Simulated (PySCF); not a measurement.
Gas-phase reaction: 2 TiCl₃NH₂ + Cl₂ = 2 TiCl₄ + 2 NH₂

Method: PySCF energies plus ideal-gas RRHO corrections (1 bar). † marks an energy on the PBE0/def2-TZVP geometry and frequencies. MP2 freezes the core. Open shells (unrestricted): NH₂ (multiplicity 2); the rest are closed-shell singlets. B3LYP is the form with VWN-RPA correlation. TiCl₃NH₂: computed as isolated molecules; such fragments, hydroxides, amides, oligomers or adducts are transient or little studied in the gas. MP2 isn't extrapolated to the basis-set limit; its ΔH°(298 K) is 127.3 kJ in def2-SVP and 152.7 kJ in def2-TZVPP. The harmonic model lacks anharmonicity and excited electronic states, which grow with temperature; levels with a mode under 35 cm⁻¹ are left out. Soft modes under 120 cm⁻¹ make the harmonic entropy rough for TiCl₃NH₂, TiCl₄.

```json
[
 {"level": "B3LYP/def2-TZVP†", "ΔE electronic, kJ": "159", "ΔH°(298 K), kJ": "141", "ΔS°(298 K), J/K": "91", "ΔG°(1600 K), kJ": "11"},
 {"level": "BLYP/def2-TZVP†", "ΔE electronic, kJ": "160", "ΔH°(298 K), kJ": "142", "ΔS°(298 K), J/K": "91", "ΔG°(1600 K), kJ": "12"},
 {"level": "HF/def2-TZVP†", "ΔE electronic, kJ": "12", "ΔH°(298 K), kJ": "-6", "ΔS°(298 K), J/K": "91", "ΔG°(1600 K), kJ": "-136"},
 {"level": "M06-2X/def2-TZVP†", "ΔE electronic, kJ": "203", "ΔH°(298 K), kJ": "185", "ΔS°(298 K), J/K": "91", "ΔG°(1600 K), kJ": "55"},
 {"level": "MP2/def2-SVP†", "ΔE electronic, kJ": "145", "ΔH°(298 K), kJ": "127", "ΔS°(298 K), J/K": "91", "ΔG°(1600 K), kJ": "-3"},
 {"level": "MP2/def2-TZVPP†", "ΔE electronic, kJ": "170", "ΔH°(298 K), kJ": "153", "ΔS°(298 K), J/K": "91", "ΔG°(1600 K), kJ": "23"},
 {"level": "PBE0/def2-SVP†", "ΔE electronic, kJ": "169", "ΔH°(298 K), kJ": "151", "ΔS°(298 K), J/K": "91", "ΔG°(1600 K), kJ": "21"},
 {"level": "r2SCAN/def2-TZVP†", "ΔE electronic, kJ": "138", "ΔH°(298 K), kJ": "120", "ΔS°(298 K), J/K": "91", "ΔG°(1600 K), kJ": "-10"},
 {"level": "LDA/def2-TZVP†", "ΔE electronic, kJ": "284", "ΔH°(298 K), kJ": "266", "ΔS°(298 K), J/K": "91", "ΔG°(1600 K), kJ": "136"},
 {"level": "ωB97M-V/def2-TZVP†", "ΔE electronic, kJ": "191", "ΔH°(298 K), kJ": "173", "ΔS°(298 K), J/K": "91", "ΔG°(1600 K), kJ": "43"},
 {"level": "ωB97X-V/def2-TZVP†", "ΔE electronic, kJ": "187", "ΔH°(298 K), kJ": "169", "ΔS°(298 K), J/K": "91", "ΔG°(1600 K), kJ": "39"}
]
```
ΔH° is lowest at HF/def2-TZVP† and highest at LDA/def2-TZVP†. No reference value is set beside these.
